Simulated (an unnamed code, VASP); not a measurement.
# Si2HCl (H-SiSi-Cl chair, 1 layer) in two plane-wave programs

Aim: how closely do two programs agree when they are given the same cell, functional and k mesh? Of the first pair: The structure shown is the start of the unnamed-code relaxation below; VASP solves that cell, so the two are compared at the walk's first step.

Main program and level: unnamed code; plane waves, with VASP 6.6.1 beside it; PBE.

## (1) The starting structure

The cell holds 4 atoms: 1 Cl, 2 Si and 1 H. Its edges and angles: a = 3.663 Å, b = 3.663 Å, c = 19.290 Å, α = 90.0°, β = 90.0°, γ = 120.0°. Vacuum lies along c.

## (2) the unnamed code: relaxation, PBE

The unnamed code runs on its default PAW (the set named soft_2) files.

The two programs are compared at the cell with which this relaxation starts, whose forces are those of its first step.

input.yaml

```yaml
crystal:
  lattice:
    - [3.663, 0.0, 0.0]
    - [-1.8315, 3.1722510541, 0.0]
    - [0.0, 0.0, 19.29]
  atoms:
    - { symbol: Cl, position: [0.6666666667, 0.3333333333, 0.3888024883] }
    - { symbol: Si, position: [0.6666666667, 0.3333333333, 0.499222395] }
    - { symbol: Si, position: [0.3333333333, 0.6666666667, 0.5375842405] }
    - { symbol: H, position: [0.3333333333, 0.6666666667, 0.6111975117] }
kpoints:
  mp_grid: { grid: [12, 12, 1] }
hamiltonian:
  xc: pbe
scf:
  occupations: { method: fermi_dirac, width: 0.05 }
  convergence: { dr2_threshold: 1.0e-08 }
efield:
  axis: 3
  dipole_correction: true
  ramp_position: 0.97
  ramp_width: 0.04
relax:
  f_tol: 0.01
  cell: { fix: [c, alpha, beta] }
output:
  write_potential: true
  write_density: true
  volumetric_format: npy
```

Launch:

```bash
$ dft run input.yaml --threads 2 --pin off --max-ram 4096MiB --backend cpu --events-out ev --progress --plain --runs-dir out
```

Numbers of over 12 decimals in the logs are rounded to 6 here.

Output:

```text
Warning: relax.cell: scf.convergence.dr2_threshold = 1e-8 eV is looser than the 4e-10 eV advised for a relaxation that steers and ends on the stress (1e-10 eV for each atom of the cell: 4). What an SCF threshold leaves in a stress goes as its square root, and in the free energy as the threshold itself, and one threshold admits the most on a small cell: [figures from the program's tests cut] Set scf.convergence.dr2_threshold to 4e-10 eV or tighter. The threshold is an SCF's pass mark: one that does not reach it within its budget of iterations ends unconverged, or closes short of it on a stop that the run arms, and scf.convergence.dr2_threshold's page says what that costs each kind of run
Engine: dft, x86_64-unknown-linux-gnu
Pseudopotentials: kind: paw
Pseudopotential: Cl, paw, valence charge 7, recommended cutoff 420 eV (normal), Cl.paw
Pseudopotential: Si, paw, valence charge 4, recommended cutoff 420 eV (normal), Si.paw
Pseudopotential: H, paw, valence charge 1, recommended cutoff 420 eV (normal), H.paw
Functional definition: PBE
  parameter kappa = 0.804
  parameter beta = 0.066725
  exchange = pbe_x(kappa = kappa, mu = beta*pi^2/3)
  correlation = pbe_c(beta = beta)
Crystal: 4 atoms, lattice volume = 224.149 Å³
Basis set: ecut = 420 eV, 4337 PW (Γ), exchange–correlation on 50×50×270 points (8 copies of the dense FFT grid, shifted against one another)
Bands: 12, of which v1, the nominal top of the filled ones, is band 8 counted from 1 (7 counted from 0)
Symmetry: 6 space group operations
Space group: P3m1 (ITA 156), of the structure as read, at distance tolerance 6.1e-5 Å
k-points: 19 of 144 (time reversal used)
Non-local potential: Cl, projectors of the file, l = 0: 2, l = 1: 2, l = 2: 2
Non-local potential: Si, projectors of the file, l = 0: 2, l = 1: 2, l = 2: 2
Non-local potential: H, projectors of the file, l = 0: 2, l = 1: 1
PAW form: soft (Blöchl's): semilocal exchange-correlation on the pseudo side does not see the compensation charge
PAW one-centre angular grid: Cl, 110 points (default); XC on 64 Gauss nodes
PAW one-centre angular grid: Si, 110 points (default); XC on 64 Gauss nodes
PAW one-centre angular grid: H, 110 points (default); XC on 64 Gauss nodes
Initial density: superposition of atomic densities (neutral atoms: chi_scale 0, normalization atom), corrected by the library's trained network
Initial wavefunctions: pseudopotential atomic-orbital guess
Functional: x = pbe(κ = 0.804, μ = 0.219515), c = pbe(β = 0.066725)
SCF iter   1: F=—  HF=-2367.858193 eV  |F-HF|=—  |Δ(HF+E_count)|=         —  Δρ=1.97e-3  dr2=5.34e-2  ethr=1.77e-3  p=0.144 e·Å  D=1.16e-1 V/Å  ΔV_dip=-2.24 eV  dr2_dipole=1.53e-2  V_vac-E_F(+/−)=3.31/5.56 eV  ⟨swp⟩=8.6  Hψ=2028  notcnv=0
efield: sawtooth ramp at fractional position 0.9700 (set: `efield.ramp_position`, or a place that a band, a saddle search or an elastic batch's reference lends), width 0.0400; the density the first Hamiltonian is built on has a dipole p = 0.144 e·Å; the dipole correction subtracts the counter field D = 1.16e-1 V/Å, which shifts the + side's vacuum level by -2.24 eV against the − side's; the planar-averaged density in the ramp window peaks in size at 1.1e-5 e/Å³
preconditioner: auto → none  [insulator: Δε(μ)=1.788 eV  Ē_g=9.682 eV  σ=0.050 eV  W_gap=1.00  n_scr=10 (ndim 8)  ℏωp=9.9 eV  f_vac=0.630  D(μ)=0.00/eV (n_scr^D=0)  ε∞_Penn≈2.0]
SCF iter   2: F=—  HF=-2367.881806 eV  |F-HF|=—  |Δ(HF+E_count)|=   2.36e-2  Δρ=3.28e-3  dr2=1.70e-1  ethr=3.34e-4  p=0.047 e·Å  D=3.79e-2 V/Å  ΔV_dip=-0.73 eV  dr2_dipole=4.84e-2  V_vac-E_F(+/−)=3.94/4.67 eV  ⟨swp⟩=4.3  Hψ=607  notcnv=0  recentre
SCF iter   3: F=—  HF=-2367.846325 eV  |F-HF|=—  |Δ(HF+E_count)|=   3.55e-2  Δρ=5.90e-4  dr2=1.57e-3  ethr=3.34e-4  p=0.112 e·Å  D=9.05e-2 V/Å  ΔV_dip=-1.75 eV  dr2_dipole=4.87e-4  V_vac-E_F(+/−)=3.52/5.27 eV  ⟨swp⟩=4.2  Hψ=512  notcnv=0
SCF iter   4: F=—  HF=-2367.846379 eV  |F-HF|=—  |Δ(HF+E_count)|=   5.45e-5  Δρ=2.70e-4  dr2=1.65e-4  ethr=9.79e-6  p=0.103 e·Å  D=8.34e-2 V/Å  ΔV_dip=-1.61 eV  dr2_dipole=1.27e-6  V_vac-E_F(+/−)=3.55/5.16 eV  ⟨swp⟩=2.5  Hψ=484  notcnv=0
SCF iter   5: F=—  HF=-2367.846546 eV  |F-HF|=—  |Δ(HF+E_count)|=   1.67e-4  Δρ=7.21e-5  dr2=1.11e-5  ethr=1.03e-6  p=0.102 e·Å  D=8.23e-2 V/Å  ΔV_dip=-1.59 eV  dr2_dipole=7.22e-7  V_vac-E_F(+/−)=3.56/5.15 eV  ⟨swp⟩=2.2  Hψ=399  notcnv=0
SCF iter   6: F=—  HF=-2367.846546 eV  |F-HF|=—  |Δ(HF+E_count)|=   3.50e-7  Δρ=2.21e-5  dr2=1.61e-6  ethr=6.95e-8  p=0.102 e·Å  D=8.25e-2 V/Å  ΔV_dip=-1.59 eV  dr2_dipole=3.97e-7  V_vac-E_F(+/−)=3.56/5.15 eV  ⟨swp⟩=2.1  Hψ=396  notcnv=0
[...]
SCF iter   7: F=-2368.257417 eV  HF=-2368.257417 eV  |F-HF|=2.30e-10  |Δ(HF+E_count)|=   1.02e-8  Δρ=4.62e-7  dr2=2.56e-10  ethr=6.25e-11  p=0.082 e·Å  D=5.82e-2 V/Å  ΔV_dip=-1.12 eV  dr2_dipole=1.99e-12  V_vac-E_F(+/−)=4.03/5.15 eV  ⟨swp⟩=8.1  Hψ=1337  notcnv=0
SCF 5 converged in 7 iterations: F = -2368.257417 eV  dr2 = 2.56e-10
relax step   5: F+E_penalty+E_count = -2368.25741693 eV  Δ(F+E_penalty+E_count) = -4.344e-4 eV  max|allowed force component| = 8.475e-3 eV/Å  Δτ_max = 0.0062 Å  P = +0.003 GPa  Ω = 255.651 Å³  energy of the carried Pulay correction = -2.509e-3 eV  fix = [c, alpha, beta]  reactions: c +0.002 GPa  (7 SCF iters, accepted)
Basis set: ecut = 420 eV, 5033 PW (Γ), exchange–correlation on 54×54×270 points (8 copies of the dense FFT grid, shifted against one another)
Initial wavefunctions: pseudopotential atomic-orbital guess (no wavefunctions were taken with the density)
iter 1 solved again at ethr=1.73e-6 eV; its pass at ethr=3.10e-3 eV (dr2=2.77e-4 eV) is discarded
SCF iter   1: F=—  HF=-2368.261029 eV  |F-HF|=—  |Δ(HF+E_count)|=         —  Δρ=1.74e-4  dr2=6.39e-6  ethr=1.73e-6  p=0.082 e·Å  D=5.82e-2 V/Å  ΔV_dip=-1.12 eV  dr2_dipole=1.49e-7  V_vac-E_F(+/−)=4.03/5.15 eV  ⟨swp⟩=2.7  Hψ=2592  notcnv=0
efield: sawtooth ramp at fractional position 0.9700 (set: `efield.ramp_position`, or a place that a band, a saddle search or an elastic batch's reference lends), width 0.0400; the density the first Hamiltonian is built on has a dipole p = 0.082 e·Å; the dipole correction subtracts the counter field D = 5.82e-2 V/Å, which shifts the + side's vacuum level by -1.12 eV against the − side's; the planar-averaged density in the ramp window peaks in size at 1.3e-6 e/Å³
preconditioner: auto → none  [insulator: Δε(μ)=1.828 eV  Ē_g=9.669 eV  σ=0.050 eV  W_gap=1.00  n_scr=10 (ndim 8)  ℏωp=9.3 eV  f_vac=0.636  D(μ)=0.00/eV (n_scr^D=0)  ε∞_Penn≈1.9]
SCF iter   2: F=—  HF=-2368.262000 eV  |F-HF|=—  |Δ(HF+E_count)|=   9.71e-4  Δρ=8.70e-5  dr2=2.63e-6  ethr=3.99e-8  p=0.082 e·Å  D=5.79e-2 V/Å  ΔV_dip=-1.12 eV  dr2_dipole=4.28e-7  V_vac-E_F(+/−)=4.03/5.15 eV  ⟨swp⟩=2.0  Hψ=393  notcnv=0
SCF iter   3: F=—  HF=-2368.262343 eV  |F-HF|=—  |Δ(HF+E_count)|=   3.43e-4  Δρ=4.26e-5  dr2=5.15e-6  ethr=1.64e-8  p=0.082 e·Å  D=5.84e-2 V/Å  ΔV_dip=-1.13 eV  dr2_dipole=1.31e-6  V_vac-E_F(+/−)=4.03/5.16 eV  ⟨swp⟩=2.1  Hψ=362  notcnv=0
SCF iter   4: F=—  HF=-2368.262442 eV  |F-HF|=—  |Δ(HF+E_count)|=   9.93e-5  Δρ=6.74e-6  dr2=8.29e-8  ethr=1.64e-8  p=0.082 e·Å  D=5.81e-2 V/Å  ΔV_dip=-1.12 eV  dr2_dipole=8.97e-9  V_vac-E_F(+/−)=4.03/5.15 eV  ⟨swp⟩=2.2  Hψ=329  notcnv=0
SCF iter   5: F=-2368.262446 eV  HF=-2368.262446 eV  |F-HF|=6.75e-8  |Δ(HF+E_count)|=   3.92e-6  Δρ=1.87e-6  dr2=5.03e-9  ethr=6.25e-11  p=0.082 e·Å  D=5.81e-2 V/Å  ΔV_dip=-1.12 eV  dr2_dipole=2.15e-10  V_vac-E_F(+/−)=4.03/5.15 eV  ⟨swp⟩=10.3  Hψ=1974  notcnv=0
SCF 6 converged in 5 iterations: F = -2368.262446 eV  dr2 = 5.03e-9
relax step   6: F+E_penalty+E_count = -2368.26244620 eV  Δ(F+E_penalty+E_count) = -5.029e-3 eV  max|allowed force component| = 8.117e-3 eV/Å  Δτ_max = 0.0000 Å  P = +0.024 GPa  Ω = 255.651 Å³  fix = [c, alpha, beta]  reactions: c +0.008 GPa  stress off target by 3.19e-2 GPa on what of the cell is left free  SCF on the basis re-selected at this cell (its energy is not comparable with the rows above)  (5 SCF iters)
basis re-selected at this cell: Δ(F+E_penalty+E_count) = -5.029e-3 eV, ΔP = +0.021 GPa vs the last step (what re-selecting the basis moved, of the pressure what is left beyond the Pulay correction that the steps carried, after the strain that the cell walked since its last selection, with what the two solves' SCF thresholds leave and, on support functions, any second-order correction that the steps lacked; it is no measure of the basis error at this ecutwfc). The dense FFT grid was sized anew with the basis: this SCF ran on 27×27×135 points, the steps before it on 25×25×135, so part of this shift can come from that change (see relax.cell in the input reference). [rest of the remark cut]
WARN: The output density's exchange-correlation potential varies sharply where the density is thin. Do not read a vacuum level from v_tot or v_xc, or from such a field of the output density. On a cell that repeats whose density bears no net charge and no dipole along the vacuum's axis use v_es (v_loc + v_h of the components); under efield.dipole_correction with no amplitude use v_es + v_field, which holds any externa [...]
SCF converged after 5 iterations
Free energy (F): -2368.262446 eV
Harris-Foulkes:  -2368.262446 eV  (|F-HF|=6.75e-8)
Internal energy: -2368.262446 eV  (E = F + TS)
E sigma→0 (E₀):  -2368.262446 eV
Fermi energy:    -1.935431 eV
Dipole field:    D = 0.058124 V/Å  (p = 0.082118 e·Å, saw-weighted, corrected)
Work function:   Φ+ = 4.0310 eV   Φ− = 5.1523 eV
Levels:          The Fermi level and band energies are counted from a zero that moves with the ramp; work functions are not
--- Per-component energies (eV) ---
  E_band       = -133.793161
  E_kinetic    = 254.443817
  E_local      = -3380.971680  (includes V_loc(G=0)·N_el)
  E_nonlocal   = 81.525489
  E_hartree    = 1569.435039
  E_xc         = -225.498177
  E_vxc        = -225.690617  (∫ρ·V_xc dr)
  E_paw        = -1685.291198  (= ΣΔE_a)
  E_vpaw       = -2.380359  (= ΣTr[D̂ρ^β])
  E_aug_tail   = -0.001125  (compensation charges beyond the density's cutoff)
  E_efield     = 0.002386  (sawtooth field / dipole correction)
  E_vefield    = 0.410767  (∫n·V_field dr)
  E_ewald      = 1018.093003
  E_smearing   = -0.000000  (= −TS)
  E_closure    = 0.000000  (closes the sum)
  Σ components = -2368.262446   (vs F -2368.262446, Δ=0.00e0)
--- Forces (eV/Å), atoms counted from 1 ---
  atom   1  Cl     0.00000000    -0.00000000    -0.00810350
  atom   2  Si     0.00000000     0.00000000     0.00775128
  atom   3  Si     0.00000000    -0.00000000     0.00371942
  atom   4  H      0.00000000    -0.00000000    -0.00331430
  max |Σ_I F_I| component: 5.29e-5 eV/Å
--- Stress (GPa, compression-positive) ---
        0.031930       0.000000       0.000000
        0.000000       0.031930      -0.000000
        0.000000      -0.000000       0.007613
  P = ⅓ Tr σ = 0.0238 GPa (0.238 kbar)
--- Band table (eV; the first three rows and the last of 19) ---
  k-point 0: bands = [... 4 lower, -5.1730, -5.1730, -2.8494, -2.8494, -1.0213, 0.8542, 0.8542, 0.8694]
  k-point 1: bands = [... 4 lower, -5.3201, -5.2093, -3.3797, -2.9712, -0.6296, 0.7470, 1.1067, 1.1286]
  k-point 2: bands = [... 4 lower, -5.7282, -5.3078, -4.1919, -3.2424, -0.3694, 0.6795, 1.7285, 1.8333]
  k-point 18: bands = [... 4 lower, -6.6910, -6.6253, -5.0981, -4.9842, 0.7342, 1.5888, 2.3648, 3.6795]
--- Relaxed structure (5 steps of the walk, 5 accepted, 1 SCFs on fresh bases) ---
  F+E_penalty+E_count = -2368.26244620 eV   max|allowed force component| = 8.117e-3 eV/Å   (the final SCF, on the basis selected at the relaxed cell)
  cell:  # Å, volume = 255.6507 Å³
    - [3.911939, 0, 0]
    - [-1.955969, 3.387838, 0]
    - [0, 0, 19.29]
  atoms:
    - { symbol: Cl, position: [0.666667, 0.333333, 0.390259] }
    - { symbol: Si, position: [0.666667, 0.333333, 0.497849] }
    - { symbol: Si, position: [0.333333, 0.666667, 0.535328] }
    - { symbol: H, position: [0.333333, 0.666667, 0.613370] }
```

The job ended after 12 s (2 threads of Intel Xeon Platinum 8488C (Sapphire Rapids), shared host; peak memory 0.51 GiB).

Reading the cycles: dr2 is the Hartree energy of the density residual (eV), the measure of convergence; HF is the Harris–Foulkes estimate of the energy, which meets the free energy F at convergence.

(Part 1 of 2 ends here.)

[Lines on the potential files, build, host, timing and source positions are cut from VASP's logs without a mark.]

[Logs are printed without paths, hosts, clocks, repeated set-up lines and the standing remarks that a program may print on its own settings, such as how far it seeks lower states.]

[Hosts, paths, dates, database ids (printed as entryN), source tags and the programs' standing remarks are cut or masked in the printed files.]

[VASP runs that did not converge can be left out without a line of their own.]
